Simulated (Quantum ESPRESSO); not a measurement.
Worked example: self-consistent single point of Li₂Se (P1, 3 atoms in the cell) in Quantum ESPRESSO.

Method: LDA (PZ), GBRV 1.5 ultrasoft (LDA) pseudopotentials (plane waves; Quantum ESPRESSO).

```
CELL_PARAMETERS angstrom
      0.00000     3.00000     3.00000
      3.00000     0.00000     3.00000
      3.00000     3.00000     0.00000
ATOMIC_POSITIONS crystal
  Li 0.25489 0.25246 0.24099
  Li 0.74785 0.73969 0.75816
  Se 0.99726 0.00785 0.00085
```

Reference input (self-consistent single point, DFT, PBE, plane waves, SSSP 1.1.2 precision (PBE) pseudopotentials): ecutwfc = 50 Ry; ecutrho = 400 Ry; occupations = smearing; smearing = fermi-dirac; degauss = 0.00147 Ry; potentials = {Li: li_pbe_v1.4.uspp.F.UPF, Se: Se_pbe_v1.uspp.F.UPF}; K_POINTS = automatic 5 5 5 0 0 0; conv_thr = 1e-10 Ry. This run's input differs from it in these lines:

```diff
@@ -12,4 +12,4 @@
   ntyp = 2
-  ecutwfc = 50
-  ecutrho = 400
+  ecutwfc = 40
+  ecutrho = 200
   occupations = 'smearing'
@@ -22,4 +22,4 @@
 ATOMIC_SPECIES
-Li     6.9400  li_pbe_v1.4.uspp.F.UPF
-Se    78.9710  Se_pbe_v1.uspp.F.UPF
+Li     6.9400  li_lda_v1.4.uspp.F.UPF
+Se    78.9710  se_lda_v1.uspp.F.UPF
 ATOMIC_POSITIONS crystal
```

Output, abridged:

```
     Self-consistent Calculation

     iteration #  1     ecut=    40.00 Ry     beta= 0.70

     Threshold (ethr) on eigenvalues was too large:
     Diagonalizing with lowered threshold

     total energy              =     -72.05962530 Ry
     estimated scf accuracy    <       0.08043638 Ry

     iteration #  2     ecut=    40.00 Ry     beta= 0.70

     total energy              =     -72.06117838 Ry
     estimated scf accuracy    <       0.00426242 Ry

     iteration #  3     ecut=    40.00 Ry     beta= 0.70

     total energy              =     -72.06287419 Ry
     estimated scf accuracy    <       0.00007691 Ry

   [... 5 blocks of this kind left out ...]

     iteration #  9     ecut=    40.00 Ry     beta= 0.70

     total energy              =     -72.06295094 Ry
     estimated scf accuracy    <          1.6E-10 Ry

     iteration # 10     ecut=    40.00 Ry     beta= 0.70
     End of self-consistent calculation

     the Fermi energy is     3.2766 ev

!    total energy              =     -72.06295094 Ry
     estimated scf accuracy    <          6.8E-12 Ry
     smearing contrib. (-TS)   =       0.00000000 Ry
     internal energy E=F+TS    =     -72.06295094 Ry

     convergence has been achieved in  10 iterations

     Forces acting on atoms (cartesian axes, Ry/au):

     atom    1 type  1   force =     0.00299459    0.00108916   -0.00182576
     atom    2 type  1   force =     0.00185015   -0.00251803    0.00474909
     atom    3 type  2   force =    -0.00484473    0.00142887   -0.00292333

     Total force =     0.008937     Total SCF correction =     0.000000

          total   stress  (Ry/bohr**3)                   (kbar)     P=      -24.36
  -0.00016677  -0.00001089   0.00000719          -24.53       -1.60        1.06
  -0.00001089  -0.00016538   0.00000129           -1.60      -24.33        0.19
   0.00000719   0.00000129  -0.00016457            1.06        0.19      -24.21

   JOB DONE.
```

The run converged in 10 iterations. Against the reference run the pressure goes from 0.20 to -2.44 GPa, the largest force goes from 0.162 to 0.150 eV/Å and the gap on the mesh goes from 3.174 to 3.004 eV. The full log also holds: “c_bands:  2 eigenvalues not converged”. The full log also holds: “c_bands:  3 eigenvalues not converged”.

The starting cell has typed, rounded lattice constants, without a prior relaxation at this level. Its atoms were displaced at random from the sites of space group no. 225.
